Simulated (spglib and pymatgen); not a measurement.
```cif
data_Co8Ge16
_chemical_formula_sum 'Co8 Ge16'
_space_group_name_H-M_alt 'Cmce'
_space_group_IT_number 64
_space_group_name_Hall '-C 2ac 2'
_cell_length_a 10.80235
_cell_length_b 5.59753
_cell_length_c 5.59992
_cell_angle_alpha 90.000
_cell_angle_beta 90.000
_cell_angle_gamma 90.000
loop_
_atom_site_label
_atom_site_type_symbol
_atom_site_symmetry_multiplicity
_atom_site_Wyckoff_symbol
_atom_site_fract_x
_atom_site_fract_y
_atom_site_fract_z
_atom_site_occupancy
Co1 Co 8 d 0.38310 0.00000 0.00000 1
Ge1 Ge 8 f 0.00000 0.15894 0.15894 1
Ge2 Ge 8 e 0.25000 0.24834 0.25000 1
```

### Question
What layers does a cut along (010) meet, and what is the surface unit cell?

### Answer
Surface mesh 5.600 Å × 10.802 Å, angle 90.0°, area 60.49 Å². The stacking repeats (up to a lateral shift) every 2.799 Å. Layers (atoms within 0.1 Å grouped), per mesh:

```tsv
layer	height (Å)	atoms	gap to next (Å)
1	0.00	Ge2	0.51
2	0.51	Ge4	0.51
3	1.02	Ge2	0.89
4	1.91	Co4	0.89
```

Structure: Materials Project mp-30045, relaxed with DFT. (spglib and pymatgen; tolerance 0.01 Å.)
